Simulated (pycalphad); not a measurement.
## Effect of Ti content in W-Ti

All values are pycalphad results on the COST 507 light-alloy database (1999) (1 atm), not direct measurements. The data set is of 1999 and partly superseded. Phase fractions are per mole of atoms. Diffusion is slow at the low end, where real alloys seldom reach equilibrium.

One of these alloys has its liquidus at 3206 °C, its solidus at 2574 °C, and holds BCC_A2 1.00 at 877 °C. Which?
(A) W-64.7Ti (at.%)
(B) W-16.18Ti (at.%)
(C) W-32.35Ti (at.%)
(D) W-48.53Ti (at.%)

B, W-16.18Ti (at.%). The others: W-32.35Ti (at.%), liquidus 3043, solidus 2177; W-48.53Ti (at.%), liquidus 2889, solidus 2052; W-64.7Ti (at.%), liquidus 2690, solidus 1982

BCC_A2 is bcc.
